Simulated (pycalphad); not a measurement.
CALPHAD calculation (pycalphad, COST 507 light-alloy database (1999)), 1 atm. The data set is of 1999 and partly superseded. Kinetics are ignored, which matters at the lower temperatures.

Question: How does the equilibrium phase assembly of Mg-0.26Cu-0.11Al (at.%) change on cooling from 1050 K to 350 K?

Answer: 
| T (K) | phases above | phases below |
|---|---|---|
| 920.2 | LIQUID | HCP_A3 + LIQUID |
| 759.5 | HCP_A3 + LIQUID | HCP_A3 + LAVES_C15 + LIQUID |
| 753.4 | HCP_A3 + LAVES_C15 + LIQUID | CUMG2 + HCP_A3 + LAVES_C15 |
Changes were sought between steps of 25 K, so a narrower field can be missed.

Database names, with the compositions (at.%) that they take in these runs: CUMG2: Mg 67 Cu 33; LAVES_C15: Cu 45-47 Mg 33 Al 19-22. HCP_A3 is hcp.
